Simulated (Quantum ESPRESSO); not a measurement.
```yaml
crystal:
  lattice:
    - [-4.93932, 4.25819, 2.55072]
    - [4.93932, -4.25819, 2.55072]
    - [4.93932, 4.25819, -2.55072]
  atoms:
    - { symbol: Si, position: [0.85094, 0.59336, 0.44360] }
    - { symbol: Si, position: [0.14976, 0.40734, 0.55640] }
    - { symbol: Si, position: [0.85094, 0.90734, 0.75758] }
    - { symbol: Si, position: [0.14976, 0.09336, 0.24242] }
    - { symbol: O, position: [0.92177, 0.77001, 0.27380] }
    - { symbol: O, position: [0.49621, 0.64797, 0.72620] }
    - { symbol: O, position: [0.92177, 0.14797, 0.65176] }
    - { symbol: O, position: [0.49621, 0.27001, 0.34824] }
    - { symbol: O, position: [0.06231, 0.06231, 0.00000] }
    - { symbol: O, position: [0.06231, 0.56231, 0.50000] }
    - { symbol: O, position: [0.12249, 0.27445, 0.34804] }
    - { symbol: O, position: [0.92641, 0.77445, 0.65196] }
```
The geometry is a computed Materials Project entry, not a measured one. It is SiO2 in Ima2; whether this form has been observed was not checked. Stability against distortions was not tested. Forces on the atoms reach 0.20 eV/Å at this level.

A lattice sum over point charges, one formal value an element (Si +4, O -2), with no Sternheimer factor, costs far less than a self-consistent run. Taken along the main axis of each site's self-consistent tensor, it gives:

```
site                   V along that axis, point charges (a.u.)
---------------------  ---------------------------------------
Si (atoms 1, 2, 3, 4)                                   -0.017
O1 (atoms 5, 6, 7, 8)                                    0.415
O2 (atoms 9, 10)                                         0.477
O3 (atoms 11, 12)                                        0.415
```

How do the values of a PBE PAW density (pw.x of a modified build of Quantum ESPRESSO, JTH datasets) with the all-electron reconstruction of Petrilli and co-workers compare?


| site | Vzz, PAW (a.u.) | PAW over point charges |
|---|---|---|
| Si | 0.068 | -4.0 |
| O1 | 0.923 | 2.2 |
| O2 | 0.991 | 2.1 |
| O3 | 0.929 | 2.2 |
Along that axis the sign differs on Si.  Cores are frozen. Against all-electron runs on small test molecules, this scheme's |Vzz| missed by −6 % on Si, −2 to +6 % on O.
